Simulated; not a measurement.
# Stack of 1T-TaSeTe under Al2Se2, upper layer turned by 180° in a perpendicular field, part 2 of 3

What dipole does a perpendicular field induce in the stack of 1T-TaSeTe under Al2Se2, upper layer turned by 180°? A positive field points along +c.

Plane-wave DFT, PBE-D4, built-in PAW.

So far. Step 2 (Relaxation): The lattice constant a goes from 3.817 to 3.651 Å.

### Step 3. Single point, field 0, start network

A sawtooth potential applies the field, turning back in the middle of the vacuum. With the dipole correction the typed value is the field outside the slab. The induced dipole is small, so the SCF threshold is tight.

The cell differs from the one that the last finished run ended in (c 53.401 → 29.529 Å).

File input.yaml:

```yaml
crystal:
  lattice:
    - [3.6507287525, 0.0, 0.0]
    - [-1.8253643762, 3.161623842, 0.0]
    - [0.0, 0.0, 29.5286019951]
  atoms:
    - { symbol: Te, position: [0.6666666667, 0.3333333333, 0.3047892346] }
    - { symbol: Ta, position: [0.0, 0.0, 0.367751534] }
    - { symbol: Se, position: [0.3333333333, 0.6666666667, 0.4200965811] }
    - { symbol: Se, position: [0.0, 0.0, 0.5263587668] }
    - { symbol: Al, position: [0.3333333333, 0.6666666667, 0.5673503697] }
    - { symbol: Al, position: [0.3333333333, 0.6666666667, 0.6541751153] }
    - { symbol: Se, position: [0.0, 0.0, 0.6952107654] }
kpoints:
  mp_grid: { grid: [12, 12, 1] }
  band_path:
    path: [[0, 0, 0], [0.5, 0, 0], [0.33333333, 0.33333333, 0], [0, 0, 0]]
    npoints: 16
hamiltonian:
  xc: pbe
  dispersion: d4
scf:
  occupations: { method: fermi_dirac, width: 0.02585 }
  convergence: { dr2_threshold: 1.0e-10 }
efield:
  axis: 3
  dipole_correction: true
  ramp_position: 0.97
  ramp_width: 0.06
  amplitude: 0
output:
  dos: { projected: true, e_range: [-6, 5] }
  bader: true
  write_potential: true
  write_density: true
  volumetric_format: npy
  elf: true
```

Started as:

```
> dft run input.yaml --threads 4 --pin off --max-ram 6144MiB --backend cpu --events-out ev --progress --plain --runs-dir out
```

Numbers of over 12 decimals in the logs are rounded to 6 here.

What it wrote:

```text
[...]
Crystal: 7 atoms, lattice volume = 340.826 Å³
Basis set: ecut = 420 eV, 6543 PW (Γ)
Bands: 50, of which v1, the nominal top of the filled ones, is band 42 counted from 1 (41 counted from 0)
Symmetry: 6 space group operations
[...]
k-points: 19 of 144 (time reversal used)
[...]
SCF iter   1: F=—  HF=-34400.957137 eV  |F-HF|=—  |Δ(HF+E_count)|=         —  Δρ=1.45e-3  dr2=2.19e-2  ethr=1.77e-3  p=-0.044 e·Å  D=-2.34e-2 V/Å  ΔV_dip=0.69 eV  dr2_dipole=8.14e-3  V_vac-E_F(+/−)=4.91/4.22 eV  ⟨swp⟩=9.7  Hψ=4042  notcnv=0  defer=1
efield: sawtooth ramp at fractional position 0.9700 (set: `efield.ramp_position`, or a place that a band, a saddle search or an elastic batch's reference lends), width 0.0600; the density the first Hamiltonian is built on has a dipole p = -0.044 e·Å; the dipole correction subtracts the counter field D = -2.34e-2 V/Å, which shifts the + side's vacuum level by +0.69 eV against the − side's; the planar-averaged density in the ramp window peaks in size at 5.5e-6 e/Å³
[...]
SCF iter   2: F=—  HF=-34400.998281 eV  |F-HF|=—  |Δ(HF+E_count)|=   4.11e-2  Δρ=2.63e-3  dr2=2.30e-1  ethr=2.64e-5  p=0.042 e·Å  D=2.22e-2 V/Å  ΔV_dip=-0.66 eV  dr2_dipole=7.77e-2  V_vac-E_F(+/−)=3.64/4.30 eV  ⟨swp⟩=4.8  Hψ=2084  notcnv=0  defer=46
[...]
SCF iter  11: F=-34400.954827 eV  HF=-34400.954827 eV  |F-HF|=7.28e-12  |Δ(HF+E_count)|=  1.09e-10  Δρ=1.26e-7  dr2=8.27e-11  ethr=1.00e-12  p=-0.022 e·Å  D=-1.17e-2 V/Å  ΔV_dip=0.35 eV  dr2_dipole=5.08e-12  V_vac-E_F(+/−)=4.57/4.23 eV  ⟨swp⟩=10.3  Hψ=3087  notcnv=0
SCF 1 converged in 11 iterations: F = -34400.954827 eV  dr2 = 8.27e-11
[...]
NSCF: frozen V_eff on 49 k-points
efield: sawtooth ramp at fractional position 0.9700 (kept from the solve that this one continues, or follows in the run), width 0.0600; the density the first Hamiltonian is built on has a dipole p = -0.022 e·Å; the dipole correction subtracts the counter field D = -1.17e-2 V/Å, which shifts the + side's vacuum level by +0.35 eV against the − side's; the planar-averaged density in the ramp window peaks in size at 2.4e-6 e/Å³
[...]
SCF converged after 11 iterations
Free energy (F): -34400.954827 eV
[...]
Internal energy: -34400.950777 eV  (E = F + TS)
E sigma→0 (E₀):  -34400.952802 eV
Entropy (-TS):   -0.004050 eV (-0.579 meV/atom)
Fermi energy:    2.268867 eV
Dipole field:    D = -0.011688 V/Å  (p = -0.022014 e·Å, saw-weighted, corrected)
Work function:   Φ+ = 4.5711 eV   Φ− = 4.2260 eV
Levels:          The Fermi level and band energies are counted from a zero that moves with the ramp; work functions are not
[...]
--- Band table (eV; the first three rows and the last of 19) ---
  k-point 0: bands = [... 38 lower, 0.8331, 2.2759, 2.2759, 2.5279, 2.5279, 2.5674, 4.5141, 5.1197, ... 4 higher]
  k-point 1: bands = [... 38 lower, 0.8975, 1.4042, 1.7874, 2.3688, 3.0102, 3.1072, 4.9078, 5.5083, ... 4 higher]
  k-point 2: bands = [... 38 lower, 0.4396, 0.9515, 1.3022, 2.1440, 3.3975, 3.4586, 4.9151, 5.0442, ... 4 higher]
  k-point 18: bands = [... 38 lower, -0.7187, -0.4548, 0.0578, 2.8891, 3.2322, 3.4155, 3.4957, 5.0924, ... 4 higher]
--- Bader charges: 7 sites ---
  site symbol  charge [e]  shift [e] shared [e]
     0     Te     -0.5897     0.0008    -0.5897
     1     Ta      1.4086     0.0032     1.4086
     2     Se     -0.8253     0.0024    -0.8253
     3     Se     -1.4289     0.0003    -1.4299
     4     Al      1.7092     0.2315     1.4589
     5     Al      1.7052     0.2307     1.4155
     6     Se     -1.4361     0.0003    -1.4380
  maxima off the nuclei: 2, with 0.5430 electrons
  on the straight line to a nucleus their density falls by 2.7e-5 to 7.0e-5 of itself; PAW files or a low cutoff
  can make one that falls by little (a run on other files and one at a higher cutoff tell): if they did, read the shared
  charge, to which what the maxima have on the atom's side is counted
  estimated error of the sums over rays = 9.9e-4 e
```

Run time: 32 s. Hardware: 4 threads of Intel Xeon Platinum 8488C (Sapphire Rapids), shared host; peak memory 1.1 GiB.

Numbers from this step:

```yaml
energy_at_zero_smearing: -34400.9528 eV
work_function_upper_face: 4.571 eV
work_function_lower_face: 4.226 eV
dipole_along_the_normal: -0.02201 e·Å
step_between_the_vacuum_levels: 0.3451 eV
```

Running mean over a fixed 2.5 Å (it still follows the layers) of the planar mean; the ramp of the sawtooth is left out. Table of electron's electrostatic potential energy less the Fermi level by z:

z (Å), electron's electrostatic potential energy less the Fermi level (eV) and a bar from the least value:
```
        4       4.23 #############################
        5       4.22 #############################
        6       4.16 #############################
        7       3.14 ###########################
        8       0.90 #####################
        9      -2.36 ##############
       10      -6.56 ####
       11      -8.36 
       12      -6.19 #####
       13      -0.77 ##################
       14       0.96 ######################
       15      -1.48 ################
       16      -4.54 #########
       17      -3.13 ############
       18      -1.53 ################
       19      -2.93 #############
       20      -4.59 #########
       21      -1.69 ###############
       22       2.40 #########################
       23       4.41 ##############################
       24       4.56 ##############################
       25       4.57 ##############################
       26       4.57 ##############################
```

The density of states has structure finer than the step of the table below, so its rows give means over 0.2 eV, whole bins alone (the curve runs from -6 to 1.99 eV). Peaks (eV: height): -4.70: 32.1, -4.37: 9.79, -3.90: 9.27, -3.71: 10.6, -3.11: 10.8, 0.95: 9.16, 1.91: 10.8.

Density of states against energy, zero at the Fermi level; means over each step:

```csv
energy (eV),density of states (states/eV a cell)
-5.8,1.67
-5.6,2.24
-5.4,2.99
-5.2,3.20
-5.0,2.09
-4.8,6.39
-4.6,5.95
-4.4,5.61
-4.2,3.90
-4.0,4.32
-3.8,6.05
-3.6,5.33
-3.4,8.81
-3.2,8.08
-3.0,7.92
-2.8,5.80
-2.6,5.87
-2.4,4.10
-2.2,5.48
-2.0,5.67
-1.8,4.35
-1.6,2.91
-1.4,4.16
-1.2,1.12
-1.0,0.753
-0.8,0.954
-0.6,1.17
-0.4,1.40
-0.2,1.68
0.0,2.58
0.2,1.51
0.4,0.793
0.6,0.947
0.8,2.26
1.0,6.48
1.2,3.40
1.4,3.12
1.6,4.92
1.8,3.54
```

Projected DOS per atom over height of the atomic layer and energy from the Fermi level. Layers: Te Ta Se Se Al Al Se from below.

Ten even steps from '_' (0.00 states/eV) to '@' (3.17 states/eV), each cell a mean:
```
__@@__________
..##__________
::**..........
__..__________
__..__________
__++__________
__--__________
__::__________
______________
::..__........
--..........::
--..::::....::
==..::::____::
::::--++....++
--==**==....++
::::--::__..--
::::::::__..::
::..::--....--
--::==--....::
....::________
..::::________
......________
```
Columns: height of the atomic layer (Å) from 9 to 20.5 (not evenly spaced); rows upwards: energy from the Fermi level (eV) from -5.96 to 1.96.

Electronic bands along the path, in eV, zero at the Fermi level:

```
  point  band 38  band 39  band 40  band 41  band 42  band 43  band 44  band 45
      Γ    -1.67    -1.44     0.01     0.01     0.26     0.26     0.30     2.25
halfway    -2.36    -1.90    -1.39    -1.26    -0.49     1.28     1.43     1.84
      M    -2.88    -2.62    -2.29    -1.34    -0.96     0.76     1.70     2.04
halfway    -2.99    -2.85    -2.63    -2.20     0.08     0.98     1.62     1.71
      K    -3.24    -2.99    -2.72    -2.21     0.62     0.96     1.15     1.23
halfway    -2.98    -2.36    -1.77    -1.40     0.09     0.85     1.79     2.19
      Γ    -1.67    -1.44     0.01     0.01     0.26     0.26     0.30     2.25
```

Valence density in the ca plane at fractional y = 0.000, with atoms of Ta and Se within 0.2 Å of it. It is the smooth field of the valence electrons, not physical close to the nuclei.

Ten steps, logarithmic in the rise over the least value, from '0' (0 e/Å³) to '9' (33 e/Å³), each cell a mean:
```
00000000000000001245553100000024786210000001
00000000000000001134442100000012443210000001
00000000000000111112211110000001121110000000
00000000000001111111111111000000011100000000
00000000000001111110011111100000000000000000
00000000000001111110011111000000000000000000
00000000000000111111111111000000111100000000
00000000000000011123331110000011232110000001
00000000000000001145552100000013674210000001
00000000000000001245553100000025997310000001
```
Columns run along c (16.0 Å, from fractional 0.12 to 0.66 of the cell), rows up along a (3.7 Å). Atoms in or near the plane, at fractional coordinates: Ta at (0.37, 0.00), Se at (0.53, 0.00).

Electrostatic potential energy in the ca plane at fractional y = 0.000, with atoms of Ta and Se within 0.2 Å of it. With pseudopotentials it is smooth inside the atoms' cores, unlike the true potential.

Values in eV, 6 rows by 16 columns, each cell a mean:
```
  5   1 -27 -24   2   6  -3 -12  -7   5   5  -5 -12  -5   6   7
  3   0  -9  -8   2   6   4  -7  -1   3   4   0  -7   3   7   7
 -2  -5   2   2  -1   4   6   3  -2   1   2  -2   3   6   7   7
 -1  -3   1   1   0   5   6   3  -1   1   2  -1   2   5   7   7
  4   1 -16 -14   3   6   2 -12  -3   4   4  -1 -13   1   7   7
  6   0 -28 -26   2   6  -4  -9  -8   5   5  -7  -8  -6   6   7
```
Columns run along c (16.0 Å, from fractional 0.28 to 0.82 of the cell; values clipped at the 3rd and 97th percentile), rows up along a (3.7 Å). Atoms in or near the plane, at fractional coordinates: Ta at (0.37, 0.00), Se at (0.53, 0.00), Se at (0.70, 0.00).

ELF in the ca plane at fractional y = 0.000, with atoms of Ta and Se within 0.2 Å of it. It is the smooth field of the valence electrons, not physical close to the nuclei.

Values, 6 rows by 16 columns, each cell a mean:
```
0.00 0.00 0.00 0.01 0.08 0.26 0.39 0.59 0.28 0.12 0.35 0.74 0.59 0.44 0.06 0.35
0.00 0.00 0.01 0.09 0.40 0.55 0.38 0.29 0.45 0.41 0.15 0.69 0.75 0.46 0.30 0.39
0.00 0.00 0.02 0.26 0.66 0.55 0.53 0.32 0.65 0.66 0.12 0.17 0.38 0.36 0.67 0.39
0.00 0.00 0.01 0.22 0.62 0.56 0.49 0.26 0.62 0.62 0.10 0.32 0.52 0.40 0.58 0.40
0.00 0.00 0.00 0.05 0.27 0.48 0.35 0.45 0.36 0.30 0.21 0.77 0.76 0.46 0.18 0.38
0.00 0.00 0.00 0.01 0.05 0.20 0.41 0.46 0.28 0.09 0.39 0.69 0.47 0.43 0.05 0.34
```
Columns run along c (16.0 Å, from fractional 0.12 to 0.66 of the cell), rows up along a (3.7 Å). Atoms in or near the plane, at fractional coordinates: Ta at (0.37, 0.00), Se at (0.53, 0.00).

The work function of the upper face is 4.57 eV.

### Step 4. Single point, field 0.1 V/Å

input.yaml, as its differences from that of step 3:

```diff
@@ -27,8 +27,6 @@
   dipole_correction: true
-  ramp_position: 0.97
-  ramp_width: 0.06
-  amplitude: 0
+  ramp_position: 0.9627
+  ramp_width: 0.0684
+  amplitude: 0.1
 output:
-  dos: { projected: true, e_range: [-6, 5] }
-  bader: true
   write_potential: true
@@ -36,2 +34 @@
   volumetric_format: npy
-  elf: true
```

What it wrote:

```text
[...]
Crystal: 7 atoms, lattice volume = 340.826 Å³
Basis set: ecut = 420 eV, 6543 PW (Γ)
Bands: 50, of which v1, the nominal top of the filled ones, is band 42 counted from 1 (41 counted from 0)
Symmetry: 6 space group operations
[...]
k-points: 19 of 144 (time reversal used)
[...]
k-point 0: bands = [... 38 lower, 0.8598, 2.2169, 2.2169, 2.4663, 2.4663, 2.5172, 4.5671, 5.1631, ... 4 higher]
  k-point 1: bands = [... 38 lower, 0.9258, 1.3435, 1.7270, 2.3126, 2.9499, 3.0512, 4.9609, 5.4986, ... 4 higher]
  k-point 2: bands = [... 38 lower, 0.3922, 0.9782, 1.2410, 2.0874, 3.3372, 3.3984, 4.8990, 5.0723, ... 4 higher]
  k-point 18: bands = [... 38 lower, -0.7897, -0.4226, 0.1007, 2.9312, 3.1737, 3.3529, 3.4387, 5.1374, ... 4 higher]
[key lines of the parts left out:]
SCF converged after 14 iterations
Free energy (F): -34400.956688 eV
Fermi energy:    2.210553 eV
Dipole field:    D = 0.031461 V/Å  (p = 0.059258 e·Å, saw-weighted, corrected)
```

It took 13 s on 4 threads; peak memory 0.98 GiB; 51 s of CPU time.

The dipole is 0.0593 e·Å, 0.0813 e·Å from its value without field.

### Step 5. Single point, field -0.1 V/Å

input.yaml, as its differences from that of step 4:

```diff
@@ -29,3 +29,3 @@
   ramp_width: 0.0684
-  amplitude: 0.1
+  amplitude: -0.1
 output:
```

What it wrote:

```text
[...]
Crystal: 7 atoms, lattice volume = 340.826 Å³
Basis set: ecut = 420 eV, 6543 PW (Γ)
Bands: 50, of which v1, the nominal top of the filled ones, is band 42 counted from 1 (41 counted from 0)
Symmetry: 6 space group operations
[...]
k-points: 19 of 144 (time reversal used)
[...]
k-point 0: bands = [... 38 lower, 0.8103, 2.3368, 2.3368, 2.5914, 2.5914, 2.6197, 4.4583, 5.0786, ... 4 higher]
  k-point 1: bands = [... 38 lower, 0.8742, 1.4668, 1.8497, 2.4269, 3.0725, 3.1649, 4.8499, 5.4726, ... 4 higher]
  k-point 2: bands = [... 38 lower, 0.4820, 0.9330, 1.3654, 2.2027, 3.4593, 3.5207, 4.9000, 5.0376, ... 4 higher]
  k-point 18: bands = [... 38 lower, -0.6456, -0.4794, 0.0164, 2.8465, 3.2928, 3.4800, 3.5557, 5.0477, ... 4 higher]
[key lines of the parts left out:]
SCF converged after 15 iterations
Free energy (F): -34400.961088 eV
Fermi energy:    2.329125 eV
Dipole field:    D = -0.054779 V/Å  (p = -0.103178 e·Å, saw-weighted, corrected)
```

The job ended after 13 s (4 threads; peak memory 0.97 GiB).

The dipole is -0.103 e·Å, -0.0812 e·Å from its value without field.

### Step 6. Single point, field 0.2 V/Å

input.yaml, as its differences from that of step 5:

```diff
@@ -29,3 +29,3 @@
   ramp_width: 0.0684
-  amplitude: -0.1
+  amplitude: 0.2
 output:
```

What it wrote:

```text
[...]
Crystal: 7 atoms, lattice volume = 340.826 Å³
Basis set: ecut = 420 eV, 6543 PW (Γ)
Bands: 50, of which v1, the nominal top of the filled ones, is band 42 counted from 1 (41 counted from 0)
Symmetry: 6 space group operations
[...]
k-points: 19 of 144 (time reversal used)
[...]
k-point 0: bands = [... 38 lower, 0.8864, 2.1570, 2.1570, 2.4038, 2.4038, 2.4661, 4.6136, 5.2027, ... 4 higher]
  k-point 1: bands = [... 38 lower, 0.9546, 1.2819, 1.6656, 2.2556, 2.8886, 2.9940, 5.0058, 5.3359, ... 4 higher]
  k-point 2: bands = [... 38 lower, 0.3417, 1.0074, 1.1788, 2.0299, 3.2755, 3.3372, 4.8605, 5.1086, ... 4 higher]
  k-point 18: bands = [... 38 lower, -0.8616, -0.3872, 0.1413, 2.9688, 3.1141, 3.2891, 3.3823, 5.1576, ... 4 higher]
[key lines of the parts left out:]
SCF converged after 14 iterations
Free energy (F): -34400.966684 eV
Fermi energy:    2.151231 eV
Dipole field:    D = 0.074695 V/Å  (p = 0.140689 e·Å, saw-weighted, corrected)
```

Elapsed: 13 s, on 4 threads; peak memory 0.97 GiB; 50 s of CPU time.

The dipole is 0.141 e·Å, 0.163 e·Å from its value without field.

### Step 7. Atoms held, field -0.2 V/Å

input.yaml, as its differences from that of step 6:

```diff
@@ -29,3 +29,3 @@
   ramp_width: 0.0684
-  amplitude: 0.2
+  amplitude: -0.2
 output:
```

What it wrote:

```text
[...]
Crystal: 7 atoms, lattice volume = 340.826 Å³
Basis set: ecut = 420 eV, 6543 PW (Γ)
Bands: 50, of which v1, the nominal top of the filled ones, is band 42 counted from 1 (41 counted from 0)
Symmetry: 6 space group operations
[...]
k-points: 19 of 144 (time reversal used)
[...]
k-point 0: bands = [... 38 lower, 0.7893, 2.3962, 2.3962, 2.6534, 2.6534, 2.6704, 4.3962, 5.0368, ... 4 higher]
  k-point 1: bands = [... 38 lower, 0.8543, 1.5279, 1.9106, 2.4837, 3.1333, 3.2208, 4.7828, 5.4309, ... 4 higher]
  k-point 2: bands = [... 38 lower, 0.5129, 0.9232, 1.4271, 2.2600, 3.5191, 3.5813, 4.8575, 5.0385, ... 4 higher]
  k-point 18: bands = [... 38 lower, -0.5741, -0.4981, -0.0265, 2.8008, 3.3517, 3.5428, 3.6147, 5.0005, ... 4 higher]
[key lines of the parts left out:]
SCF converged after 16 iterations
Free energy (F): -34400.975461 eV
Fermi energy:    2.387857 eV
Dipole field:    D = -0.097835 V/Å  (p = -0.184275 e·Å, saw-weighted, corrected)
```

Run time: 14 s. Hardware: 4 threads; peak memory 0.98 GiB; 53 s of CPU time.

The dipole is -0.184 e·Å, -0.162 e·Å from its value without field.

### Step 8. Atoms held, field 0.35 V/Å

input.yaml, as its differences from that of step 7:

```diff
@@ -27,6 +27,8 @@
   dipole_correction: true
-  ramp_position: 0.9627
-  ramp_width: 0.0684
-  amplitude: -0.2
+  ramp_position: 0.9429
+  ramp_width: 0.1081
+  amplitude: 0.35
 output:
+  dos: { projected: true, e_range: [-6, 5] }
+  bader: true
   write_potential: true
@@ -34 +36,2 @@
   volumetric_format: npy
+  elf: true
```

What it wrote:

```text
[...]
Crystal: 7 atoms, lattice volume = 340.826 Å³
Basis set: ecut = 420 eV, 6543 PW (Γ)
Bands: 50, of which v1, the nominal top of the filled ones, is band 42 counted from 1 (41 counted from 0)
Symmetry: 6 space group operations
[...]
k-points: 19 of 144 (time reversal used)
[...]
1     Ta      1.4094     0.0032     1.4094
     2     Se     -0.8147     0.0024    -0.8147
     3     Se     -1.4347     0.0003    -1.4355
     4     Al      1.3887     0.0039     1.2560
     5     Al      1.7533     0.0071     1.6170
     6     Se     -1.4216     0.0004    -1.4216
  maxima off the nuclei: 1, with 0.2699 electrons
[...]
charge, to which what the maxima have on the atom's side is counted
  estimated error of the sums over rays = 9.5e-4 e
[key lines of the parts left out:]
SCF converged after 15 iterations
Free energy (F): -34400.996974 eV
Fermi energy:    2.062606 eV
Dipole field:    D = 0.139773 V/Å  (p = 0.263266 e·Å, saw-weighted, corrected)
```

The job ended after 32 s (4 threads; peak memory 1.1 GiB).

The dipole is 0.263 e·Å, 0.285 e·Å from its value without field.

(Part 2 of 3 ends here.)

[Logs are printed without paths, hosts, clocks, repeated set-up lines and the standing remarks that a program may print on its own settings, such as how far it seeks lower states.]

[Hosts, paths, dates, database ids (printed as entryN), source tags and the programs' standing remarks are cut or masked in the printed files.]

[Maps of the electrostatic potential energy from the program leave out the sawtooth potential of an applied field or a dipole correction, so their vacuum need not be flat; planar profiles and work functions include it.]

[The density of states shown here was stored with 400 of the rows of the run's finer table, so its peaks can read low, often by over a quarter, or be missed, and its means over a window can be off by a tenth or more.]
